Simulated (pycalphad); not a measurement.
An equivalent pycalphad script:

```python
from pycalphad import Database, equilibrium, calculate, variables as v
import numpy as np
db = Database('COST507.tdb')
comps = ['AL', 'LI', 'VA']
phases = ['AL2LI3', 'AL4LI9', 'ALLI', 'BCC_A2', 'FCC_A1', 'LIQUID']
eq = equilibrium(db, comps, phases, {v.X('LI'): 0.215, v.T: np.arange(1600, 349, -50), v.P: 101325, v.N: 1}, output=['HM', 'SM'])
```

Source of the numbers: pycalphad with the COST 507 light-alloy database (1999); pressure 1 atm. These are 1990s assessments: newer ones move some temperatures and phases. Phase fractions are per mole of atoms. Kinetics are ignored, which matters at the lower temperatures.

Results at three of the temperatures:

```
T = 1300.00 K, P = 101325 Pa, N = 1 mol of atoms
G = -74357 J/mol, H = 33445 J/mol, S = 82.92 J/(mol K)  (SER reference)
chemical potentials (J/mol): Al -68754, Li -94813
phase             fraction      x(Al)      x(Li)
LIQUID              1.0000     0.7850     0.2150
```

```
T = 1050.00 K, P = 101325 Pa, N = 1 mol of atoms
G = -54427 J/mol, H = 25665 J/mol, S = 76.28 J/(mol K)  (SER reference)
chemical potentials (J/mol): Al -48449, Li -76253
phase             fraction      x(Al)      x(Li)
LIQUID              1.0000     0.7850     0.2150
```

```
T = 750.00 K, P = 101325 Pa, N = 1 mol of atoms
G = -34562 J/mol, H = 5012 J/mol, S = 52.77 J/(mol K)  (SER reference)
chemical potentials (J/mol): Al -28259, Li -57577
phase             fraction      x(Al)      x(Li)
FCC_A1              0.6946     0.8944     0.1056
ALLI                0.3054     0.5363     0.4637
```

Changes of the phase set, refined by bisection:

| T (K) | phases above | phases below |
|---|---|---|
| 890.5 | liquid | fcc + liquid |
| 868.8 | fcc + liquid | ALLI + fcc |

Database names, with the compositions (at.%) that they take in these runs: ALLI: Al 52-54 Li 46-48. FCC_A1 is fcc.
